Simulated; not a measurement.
# N on Al(100): change of the work function

Wanted: Δφ(θ) for N/Al(100), starting from the hollow site.

Program: an electronic-structure code. Level of theory: plane-wave DFT, PBE, built-in PAW. Results are calculated unless marked as measured.

Report form: the programs' logs are mostly left out.

### 1. Set-up

The cell holds 4 atoms: 4 Al. Its edges and angles: a = 2.864 Å, b = 2.864 Å, c = 24.075 Å, α = 90.0°, β = 90.0°, γ = 90.0°. Vacuum lies along c.

### 2. The clean slab

The bare slab comes first, as the zero from which every change is counted. The two lowest layers are held at bulk places and the upper ones relax. The dipole correction removes the false field that a one-sided slab makes across the periodic vacuum, so each face gets a flat vacuum level of its own.

Input file input.yaml:

```yaml
crystal:
  lattice:
    - [2.8637824638, 0.0, 0.0]
    - [0.0, 2.8637824638, 0.0]
    - [0.0, 0.0, 24.075]
  atoms:
    - { symbol: Al, position: [0.5, 0.5, 0.3738317757] }
    - { symbol: Al, position: [0.0, 0.0, 0.4579439252] }
    - { symbol: Al, position: [0.5, 0.5, 0.5420560748] }
    - { symbol: Al, position: [0.0, 0.0, 0.6261682243] }
kpoints:
  mp_grid: { grid: [12, 12, 1] }
hamiltonian:
  xc: pbe
scf:
  occupations: { method: fermi_dirac, width: 0.1 }
  convergence: { dr2_threshold: 1.0e-08 }
efield:
  axis: 3
  dipole_correction: true
  ramp_position: 0.97
  ramp_width: 0.06
relax:
  f_tol: 0.02
  max_steps: 60
  constraints: [{ sites: [0, 1] }]
output:
  write_potential: true
  write_density: true
  volumetric_format: npy
```

On the command line:

```
dft run input.yaml --threads 2 --pin off --max-ram 4096MiB --backend cpu --events-out ev --progress --plain --runs-dir out
```

Run time: 6.6 s. Hardware: 2 threads of Arm Neoverse V1, shared host; peak memory 0.37 GiB.

Relaxation path:

```csv
step,energy less that of the first step (eV),largest force component (eV/Å)
1,0.0000,0.0860
2,-0.0007,0.0199
```

The run keeps the 8 symmetry operations that it works with, so distortions that break them were not tested.

The atoms that moved most (Å):

```csv
atom,dx,dy,dz,length
Al3,0.000,0.000,-0.016,0.016
Al4,0.000,0.000,0.011,0.011
```

Final coordinates:

```xyz
4
Lattice="2.8638 0.0000 0.0000 0.0000 2.8638 0.0000 0.0000 0.0000 24.0750" Properties=species:S:1:pos:R:3
Al    1.4319    1.4319    9.0000
Al    0.0000    0.0000   11.0250
Al    1.4319    1.4319   13.0343
Al    0.0000    0.0000   15.0859
```

Numbers from this step:

```yaml
energy_at_zero_smearing: -2149.0408 eV
work_function_upper_face: 4.293 eV
dipole_along_the_normal: 3.97e-4 e·Å
```

Running mean over 2.025 Å of the planar mean; the ramp of the sawtooth is left out. Table of electron's electrostatic potential energy less the Fermi level by z:

```csv
z (Å),electron's electrostatic potential energy less the Fermi level (eV)
3,4.30
4,4.30
5,4.30
6,4.23
7,3.50
8,-0.524
9,-4.18
10,-4.56
11,-4.58
12,-4.62
13,-4.56
14,-4.45
15,-4.25
16,-0.942
17,3.30
18,4.21
19,4.29
20,4.29
21,4.29
```

The relaxation took 2 steps and lowered the energy by 7.4e-4 eV; the largest force on the free atoms ends at 0.020 eV/Å.

The work function of the upper face is 4.29 eV.

### 3. Adsorbate added, k-mesh 4×4×1, coverage 0.111 ML

System of this step: Al36N (N/Al(100)). The cell holds 37 atoms: 36 Al and 1 N. Cell: a = 8.591 Å, b = 8.591 Å, c = 24.686 Å, α = 90.0°, β = 90.0°, γ = 90.0°. Vacuum lies along c.

The clean slab as it ended is repeated in the plane and the adsorbate is set on one face; the cell's size fixes the coverage, and the k-mesh shrinks with it to keep the sampling density about even. Adsorbate and upper layers relax, since the dipole depends on the height.

Input file input.yaml:

```yaml
crystal:
  lattice:
    - [8.5913473914, 0.0, 0.0]
    - [0.0, 8.5913473914, 0.0]
    - [0.0, 0.0, 24.6858901531]
  atoms:
    - { symbol: Al, position: [0.1666666667, 0.1666666667, 0.364580736] }
    - { symbol: Al, position: [0.0, 0.0, 0.4466114015] }
    - { symbol: Al, position: [0.1666666667, 0.1666666667, 0.5280073845] }
    - { symbol: Al, position: [0.0, 0.0, 0.6111138816] }
    - { symbol: Al, position: [0.1666666667, 0.5, 0.364580736] }
    - { symbol: Al, position: [0.0, 0.3333333333, 0.4466114015] }
    - { symbol: Al, position: [0.1666666667, 0.5, 0.5280073845] }
    - { symbol: Al, position: [0.0, 0.3333333333, 0.6111138816] }
[... 24 atom lines left out ...]
    - { symbol: Al, position: [0.8333333333, 0.8333333333, 0.364580736] }
    - { symbol: Al, position: [0.6666666667, 0.6666666667, 0.4466114015] }
    - { symbol: Al, position: [0.8333333333, 0.8333333333, 0.5280073845] }
    - { symbol: Al, position: [0.6666666667, 0.6666666667, 0.6111138816] }
    - { symbol: "N", position: [0.1666666667, 0.1666666667, 0.635419264] }
kpoints:
  mp_grid: { grid: [4, 4, 1] }
hamiltonian:
  xc: pbe
scf:
  occupations: { method: fermi_dirac, width: 0.1 }
  convergence: { dr2_threshold: 1.0e-08 }
efield:
  axis: 3
  dipole_correction: true
  ramp_position: 0.97
  ramp_width: 0.06
relax:
  f_tol: 0.02
  max_steps: 60
  constraints:
    - { sites: [0, 1, 4, 5, 8, 9, 12, 13, 16, 17, 20, 21, 24, 25, 28, 29, 32, 33] }
output:
  write_potential: true
  write_density: true
  volumetric_format: npy
```

Wall time 5.6 min (2 threads); peak memory 2.3 GiB; 11 min of CPU time.

This run has no spin polarisation although its electron count is odd.

The steps of the relaxation:

```csv
step,energy less that of the first step (eV),largest force component (eV/Å)
1,0.0000,0.9863
2,-0.1321,0.5679
3,-0.1788,0.0977
4,-0.1925,0.1179
5,-0.2353,0.1659
6,-0.2491,0.0656
7,-0.2503,0.0133
```

The run keeps the 8 symmetry operations that it works with, so distortions that break them were not tested.

The atoms that moved most (Å):

```csv
atom,dx,dy,dz,length
N37,0.000,0.000,-0.537,0.537
Al12,0.000,0.000,0.051,0.051
Al28,0.000,0.000,0.051,0.051
Al32,0.000,0.000,0.051,0.051
Al24,0.000,0.000,0.051,0.051
Al27,-0.032,0.000,0.031,0.045
Al11,0.000,-0.032,0.031,0.045
Al7,0.000,0.032,0.031,0.045
```

Final coordinates:

```xyz
37
Lattice="8.5913 0.0000 0.0000 0.0000 8.5913 0.0000 0.0000 0.0000 24.6859" Properties=species:S:1:pos:R:3
Al    1.4319    1.4319    9.0000
Al    0.0000    0.0000   11.0250
Al    1.4319    1.4319   13.0463
Al   -0.0225   -0.0225   15.0711
Al    1.4319    4.2957    9.0000
Al    0.0000    2.8638   11.0250
Al    1.4319    4.3275   13.0655
Al   -0.0225    2.8863   15.0711
Al    1.4319    7.1595    9.0000
Al    0.0000    5.7276   11.0250
Al    1.4319    7.1277   13.0655
Al    0.0000    5.7276   15.1365
Al    4.2957    1.4319    9.0000
Al    2.8638    0.0000   11.0250
Al    4.3275    1.4319   13.0655
Al    2.8863   -0.0225   15.0711
Al    4.2957    4.2957    9.0000
Al    2.8638    2.8638   11.0250
Al    4.3025    4.3025   13.0185
Al    2.8863    2.8863   15.0711
Al    4.2957    7.1595    9.0000
Al    2.8638    5.7276   11.0250
Al    4.3025    7.1526   13.0185
Al    2.8638    5.7276   15.1365
Al    7.1595    1.4319    9.0000
Al    5.7276    0.0000   11.0250
Al    7.1277    1.4319   13.0655
Al    5.7276    0.0000   15.1365
Al    7.1595    4.2957    9.0000
Al    5.7276    2.8638   11.0250
Al    7.1526    4.3025   13.0185
Al    5.7276    2.8638   15.1365
Al    7.1595    7.1595    9.0000
Al    5.7276    5.7276   11.0250
Al    7.1526    7.1526   13.0185
Al    5.7276    5.7276   15.0752
N     1.4319    1.4319   15.1487
```

Numbers from this step:

- energy at zero smearing: -19725.6789 eV
- work function, upper face: 4.181 eV
- work function, lower face: 4.309 eV
- dipole along the normal: 0.05214 e·Å
- step between the vacuum levels: -0.1278 eV

Running mean over 2.025 Å of the planar mean; the ramp of the sawtooth is left out. Electron's electrostatic potential energy less the Fermi level against z:

z (Å), electron's electrostatic potential energy less the Fermi level (eV) and a bar from the least value:
```
      3.5       4.31 ##############################
      4.0       4.31 ##############################
      4.5       4.31 ##############################
      5.0       4.30 ##############################
      5.5       4.29 ##############################
      6.0       4.24 ##############################
      6.5       4.07 #############################
      7.0       3.52 ###########################
      7.5       1.89 ######################
      8.0      -0.50 ##############
      8.5      -2.80 #######
      9.0      -4.15 ##
      9.5      -4.48 #
     10.0      -4.54 #
     10.5      -4.57 #
     11.0      -4.57 #
     11.5      -4.58 #
     12.0      -4.57 #
     12.5      -4.56 #
     13.0      -4.53 #
     13.5      -4.48 #
     14.0      -4.60 #
     14.5      -4.81 
     15.0      -4.74 
     15.5      -3.71 ####
     16.0      -1.39 ###########
     16.5       1.24 ####################
     17.0       3.17 ##########################
     17.5       3.88 #############################
     18.0       4.09 #############################
     18.5       4.16 #############################
     19.0       4.17 ##############################
     19.5       4.18 ##############################
     20.0       4.18 ##############################
     20.5       4.18 ##############################
     21.0       4.18 ##############################
     21.5       4.18 ##############################
```

The relaxation took 7 steps and lowered the energy by 0.25 eV; the largest force on the free atoms ends at 0.013 eV/Å.

The covered face has 4.18 eV, -0.11 eV against the clean one; the bare back face has moved by +0.01 eV, a measure of how thin the slab is. The added atoms end 0.0 Å over the highest substrate atom on average, so this is no overlayer any more.

### 4. The covered slab, k-mesh 6×6×1, coverage 0.25 ML

System of this step: Al16N (N/Al(100)). The cell holds 17 atoms: 16 Al and 1 N. Cell: a = 5.728 Å, b = 5.728 Å, c = 24.686 Å, α = 90.0°, β = 90.0°, γ = 90.0°. Vacuum lies along c.

Another coverage, to see how the dipoles act on each other as their distance changes.

Input file input.yaml:

```yaml
crystal:
  lattice:
    - [5.7275649276, 0.0, 0.0]
    - [0.0, 5.7275649276, 0.0]
    - [0.0, 0.0, 24.6858901531]
  atoms:
    - { symbol: Al, position: [0.25, 0.25, 0.364580736] }
    - { symbol: Al, position: [0.0, 0.0, 0.4466114015] }
    - { symbol: Al, position: [0.25, 0.25, 0.5280073845] }
    - { symbol: Al, position: [0.0, 0.0, 0.6111138816] }
    - { symbol: Al, position: [0.25, 0.75, 0.364580736] }
    - { symbol: Al, position: [0.0, 0.5, 0.4466114015] }
    - { symbol: Al, position: [0.25, 0.75, 0.5280073845] }
    - { symbol: Al, position: [0.0, 0.5, 0.6111138816] }
    - { symbol: Al, position: [0.75, 0.25, 0.364580736] }
    - { symbol: Al, position: [0.5, 0.0, 0.4466114015] }
    - { symbol: Al, position: [0.75, 0.25, 0.5280073845] }
    - { symbol: Al, position: [0.5, 0.0, 0.6111138816] }
    - { symbol: Al, position: [0.75, 0.75, 0.364580736] }
    - { symbol: Al, position: [0.5, 0.5, 0.4466114015] }
    - { symbol: Al, position: [0.75, 0.75, 0.5280073845] }
    - { symbol: Al, position: [0.5, 0.5, 0.6111138816] }
    - { symbol: "N", position: [0.25, 0.25, 0.635419264] }
kpoints:
  mp_grid: { grid: [6, 6, 1] }
hamiltonian:
  xc: pbe
scf:
  occupations: { method: fermi_dirac, width: 0.1 }
  convergence: { dr2_threshold: 1.0e-08 }
efield:
  axis: 3
  dipole_correction: true
  ramp_position: 0.97
  ramp_width: 0.06
relax:
  f_tol: 0.02
  max_steps: 60
  constraints: [{ sites: [0, 1, 4, 5, 8, 9, 12, 13] }]
output:
  dos: { projected: true, e_range: [-8, 4] }
  write_potential: true
  write_density: true
  volumetric_format: npy
  elf: true
```

Elapsed: 2.1 min, on 2 threads; peak memory 0.98 GiB; 4.1 min of CPU time.

Step by step:

```csv
step,energy less that of the first step (eV),largest force component (eV/Å)
1,0.0000,1.0323
2,-0.1224,0.6494
3,-0.2001,0.2632
4,-0.2637,0.1766
5,-0.2872,0.4405
6,-0.2999,0.0810
7,-0.3010,0.1072
8,-0.3023,0.0024
```

The run keeps the 8 symmetry operations that it works with, so distortions that break them were not tested.

The atoms that moved most (Å):

```csv
atom,dx,dy,dz,length
N17,0.000,0.000,-0.534,0.534
Al15,0.000,0.000,-0.067,0.067
Al16,0.040,0.040,0.016,0.059
Al8,-0.040,0.040,0.016,0.059
Al12,0.040,-0.040,0.016,0.059
Al4,-0.040,-0.040,0.016,0.059
Al3,0.000,0.000,0.057,0.057
Al11,0.000,0.000,-0.024,0.024
```

Final coordinates:

```cif
data_structure
_symmetry_space_group_name_H-M 'P 1'
_symmetry_Int_Tables_number 1
_cell_length_a 5.7276
_cell_length_b 5.7276
_cell_length_c 24.6859
_cell_angle_alpha 90.000
_cell_angle_beta 90.000
_cell_angle_gamma 90.000
_cell_volume 809.82
loop_
_atom_site_label
_atom_site_type_symbol
_atom_site_fract_x
_atom_site_fract_y
_atom_site_fract_z
_atom_site_occupancy
Al1 Al 0.25000 0.25000 0.36458 1
Al2 Al 0.00000 0.00000 0.44661 1
Al3 Al 0.25000 0.25000 0.53033 1
Al4 Al 0.99303 0.99303 0.61176 1
Al5 Al 0.25000 0.75000 0.36458 1
Al6 Al 0.00000 0.50000 0.44661 1
Al7 Al 0.25000 0.75000 0.52704 1
Al8 Al 0.99303 0.50697 0.61176 1
Al9 Al 0.75000 0.25000 0.36458 1
Al10 Al 0.50000 0.00000 0.44661 1
Al11 Al 0.75000 0.25000 0.52704 1
Al12 Al 0.50697 0.99303 0.61176 1
Al13 Al 0.75000 0.75000 0.36458 1
Al14 Al 0.50000 0.50000 0.44661 1
Al15 Al 0.75000 0.75000 0.52528 1
Al16 Al 0.50697 0.50697 0.61176 1
N17 N 0.25000 0.25000 0.61377 1
```

This step gave:

* energy at zero smearing: -8980.4357 eV
* work function, upper face: 4.030 eV
* work function, lower face: 4.277 eV
* dipole along the normal: 0.04485 e·Å
* step between the vacuum levels: -0.2474 eV

The density of states has structure finer than the step of the table below, so its rows give means over 0.5 eV, whole bins alone (the curve runs from -8 to 1.98 eV). Peaks (eV: height): -5.38: 15.9, -3.61: 25.1, -2.71: 23.4, -2.02: 19.5, -0.54: 20.5, 0.00: 15.3, 0.99: 21.0.

Density of states against energy, zero at the Fermi level; means over each step:

```csv
energy (eV),density of states (states/eV a cell)
-7.5,4.03
-7.0,4.90
-6.5,4.51
-6.0,4.00
-5.5,6.62
-5.0,4.17
-4.5,6.37
-4.0,4.27
-3.5,6.24
-3.0,5.45
-2.5,7.31
-2.0,7.41
-1.5,5.60
-1.0,6.68
-0.5,8.41
0.0,8.94
0.5,5.53
1.0,9.08
1.5,6.99
```

Projected DOS per atom over height of the atomic layer and energy from the Fermi level. Layers: Al4 Al4 Al4 Al4N from below.

Ten even steps from '0' (0.11 states/eV) to '9' (0.59 states/eV), each cell a mean:
```
6545
7786
9447
7344
9768
9686
8356
7334
6544
7644
7565
4223
5557
3432
3446
2135
4556
1323
2323
1336
1324
0111
```
Columns: height of the atomic layer (Å) from 9 to 15.1; rows upwards: energy from the Fermi level (eV) from -7.96 to 1.95.

ELF in the ca plane at fractional y = 0.250, with atoms of Al and N within 0.2 Å of it. It is the smooth field of the valence electrons, not physical close to the nuclei.

Ten even steps from '0' (0.00) to '9' (0.81), each cell a mean:
```
24689987777766778886444432100000000000000000
36898667665556765687544443210000000000000000
47984113543345520147544433210000000000000000
58982422543335402126543333210000000000000000
47984113543345521147544433210000000000000000
36898667665556765687544443210000000000000000
24689987777766778886444432100000000000000000
24689987777776778864334432100000000000000000
35899887766666777653467763100000000000000000
47997335654446752125799995200000000000000000
58983312543235611017984797310000000000000000
58983322543235611117984797310000000000000000
47997335654446752125799995200000000000000000
35899987766666787653467763100000000000000000
24689987777776778864334432100000000000000000
```
Columns run along c (16.0 Å, from fractional 0.29 to 0.94 of the cell), rows up along a (5.7 Å). Atoms in or near the plane, at fractional coordinates: Al at (0.36, 0.25), Al at (0.53, 0.25), Al at (0.36, 0.75), Al at (0.53, 0.75), N at (0.61, 0.25).

Electrostatic potential energy in the ca plane at fractional y = 0.250, with atoms of Al and N within 0.2 Å of it. With pseudopotentials it is smooth inside the atoms' cores, unlike the true potential.

Ten even steps from '0' (-19 eV) to '9' (4 eV), each cell a mean:
```
99987667888788876678877789999999999999999999
99862114788888621147888889999999999999999999
99730320588987313205889999999999999999999999
98621540479986125404899999999999999999999999
99730220588887302215889999999999999999999999
99863114788888631247888889999999999999999999
99987667888788876678877789999999999999999999
99987778887788887778877789999999999999999999
99875346788888754357877789999999999999999999
99741102688888510015731279999999999999999999
98721540478987314403400049999999999999999999
98721540478987314403400049999999999999999999
99741002688888510015730279999999999999999999
99875346788888754457877789999999999999999999
99988778887788887788877789999999999999999999
```
Columns run along c (16.0 Å, from fractional 0.29 to 0.94 of the cell; values clipped at the 3rd and 97th percentile), rows up along a (5.7 Å). Atoms in or near the plane, at fractional coordinates: Al at (0.36, 0.25), Al at (0.53, 0.25), Al at (0.36, 0.75), Al at (0.53, 0.75), N at (0.61, 0.25).

Valence density in the ca plane at fractional y = 0.250, with atoms of Al and N within 0.2 Å of it. It is the smooth field of the valence electrons, not physical close to the nuclei.

Ten steps, logarithmic in the rise over the least value, from '0' (0.0 e/Å³) to '9' (3.4 e/Å³), each cell a mean:
```
01233444444444444443333322100000000000000000
01233444433334444444333321100000000000000000
01233233433333432334333221100000000000000000
01333223333333332234333221100000000000000000
01233233433333432334333221100000000000000000
01233444433334444444333321100000000000000000
01233444444444444443333322100000000000000000
01233444444444444433344432100000000000000000
01234444443333444444456542100000000000000000
01233334433333443334678863100000000000000000
01333223433333432235799974200000000000000000
01333223433333432235799974200000000000000000
01233334433333443334678763100000000000000000
01234444443333444444455542100000000000000000
01233444444444444433344432100000000000000000
```
Columns run along c (16.0 Å, from fractional 0.29 to 0.94 of the cell), rows up along a (5.7 Å). Atoms in or near the plane, at fractional coordinates: Al at (0.36, 0.25), Al at (0.53, 0.25), Al at (0.36, 0.75), Al at (0.53, 0.75), N at (0.61, 0.25).

The relaxation took 8 steps and lowered the energy by 0.30 eV; the largest force on the free atoms ends at 0.0024 eV/Å.

By hand: a sheet of dipoles makes a step −p/(ε₀A) in the electron's potential. With e/ε₀ = 180.95 V·Å, p = 0.04485 e·Å and A = 32.80 Å², that is −180.95 × (0.04485) / 32.80 = -0.247 eV, and the two vacuum levels of the run differ by -0.247 eV.

The covered face has 4.03 eV, -0.26 eV against the clean one; the bare back face has moved by -0.02 eV, a measure of how thin the slab is. The added atoms end 0.0 Å over the highest substrate atom on average, so this is no overlayer any more.

### 5. Adsorbate added, k-mesh 6×6×1, coverage 0.5 ML

System of this step: Al8N (N/Al(100)). The cell holds 18 atoms: 16 Al and 2 N. Cell: a = 5.728 Å, b = 5.728 Å, c = 24.686 Å, α = 90.0°, β = 90.0°, γ = 90.0°. Vacuum lies along c.

Changes to input.yaml since step 4:

```diff
@@ -23,2 +23,3 @@
     - { symbol: "N", position: [0.25, 0.25, 0.635419264] }
+    - { symbol: "N", position: [0.75, 0.75, 0.635419264] }
 kpoints:
```

Run time: 86 s. Hardware: 2 threads; peak memory 1 GiB.

[end of part 1 of 2]

[Logs are printed without paths, hosts, clocks, repeated set-up lines and the standing remarks that a program may print on its own settings, such as how far it seeks lower states.]

[Hosts, paths, dates, database ids (printed as entryN), source tags and the programs' standing remarks are cut or masked in the printed files.]

[Maps of the electrostatic potential energy from the program leave out the sawtooth potential of an applied field or a dipole correction, so their vacuum need not be flat; planar profiles and work functions include it.]

[The density of states shown here was stored with 400 of the rows of the run's finer table, so its peaks can read low, often by over a quarter, or be missed, and its means over a window can be off by a tenth or more.]
